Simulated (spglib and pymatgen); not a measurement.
## EuPSe3 in P2₁/c

```cif
data_Eu4P4Se12
_chemical_formula_sum 'Eu4 P4 Se12'
_space_group_name_H-M_alt 'P21/c'
_space_group_IT_number 14
_space_group_name_Hall '-P 2ybc'
_cell_length_a 6.99196
_cell_length_b 7.80257
_cell_length_c 11.82314
_cell_angle_alpha 90.000
_cell_angle_beta 124.571
_cell_angle_gamma 90.000
loop_
_atom_site_label
_atom_site_type_symbol
_atom_site_symmetry_multiplicity
_atom_site_Wyckoff_symbol
_atom_site_fract_x
_atom_site_fract_y
_atom_site_fract_z
_atom_site_occupancy
Eu1 Eu 4 e 0.28639 0.38727 0.24831 1
P1 P 4 e 0.62578 0.39499 0.06385 1
Se1 Se 4 e 0.12446 0.00594 0.23419 1
Se2 Se 4 e 0.22269 0.69682 0.04480 1
Se3 Se 4 e 0.39932 0.19543 0.05710 1
```

Problem. How many optical modes are there at Γ, of which symmetry, and which show in IR and Raman spectra?

Solution. Point group 2/m, 20 atoms in the primitive cell, 60 modes. Γ = 15Ag + 15Bg + 15Au + 15Bu. Acoustic: Au + 2Bu. IR active: 14Au + 13Bu. Raman active: 15Ag + 15Bg. Silent: none. (Labels as in phonopy's character tables, standard setting.)

The structure is the DFT-relaxed one (GGA, GGA+U or r2SCAN) of Materials Project entry mp-20742. (spglib and pymatgen; tolerance 0.01 Å.)
